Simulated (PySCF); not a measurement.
Gas-phase reaction: 2 AlH3.NH3 ⇌ Al2H6 + 6 H + N2

Energies from PySCF, thermal terms from the rigid-rotor harmonic-oscillator model, ideal gas at 1 bar. † marks an energy on the PBE0/def2-TZVP geometry and frequencies; other levels use their own. CCSD(T) freezes the core. 6-31G* has spherical d functions here. Open shells (unrestricted): H (multiplicity 2); the rest are closed-shell singlets. Adducts (AlH3.NH3) have no counterpoise correction, and HF, PBE, BLYP, B3LYP and PBE0 lack dispersion. AlH3.NH3, Al2H6: computed as isolated molecules; such fragments, hydroxides, amides, oligomers or adducts are transient or little studied in the gas. CCSD(T) isn't extrapolated to the basis-set limit; its ΔH°(298 K) is 1399.3 kJ in def2-SVP and 1460.8 kJ in def2-TZVPP. The harmonic model lacks anharmonicity and excited electronic states, which grow with temperature; levels with a mode under 35 cm⁻¹ are left out.

| level | ΔE electronic, kJ | ΔH°(298 K), kJ | ΔS°(298 K), J/K | ΔG°(2000 K), kJ |
|---|---|---|---|---|
| CCSD(T)/def2-SVP† | 1549 | 1399 | 615 | 57 |
| HF/6-31G* | 1278 | 1117 | 614 | -230 |
| PBE/def2-SVP | 1583 | 1440 | 615 | 101 |
| PBE0/def2-QZVP† | 1613 | 1463 | 615 | 121 |
| PBE0/def2-SVP† | 1615 | 1465 | 615 | 123 |
| PBE0/def2-TZVP | 1600 | 1451 | 615 | 109 |
| r2SCAN/def2-TZVP† | 1619 | 1469 | 615 | 127 |
| ωB97X-V/def2-TZVP† | 1617 | 1468 | 615 | 126 |
ΔH° is lowest at HF/6-31G* and highest at r2SCAN/def2-TZVP†. No reference value is set beside these.
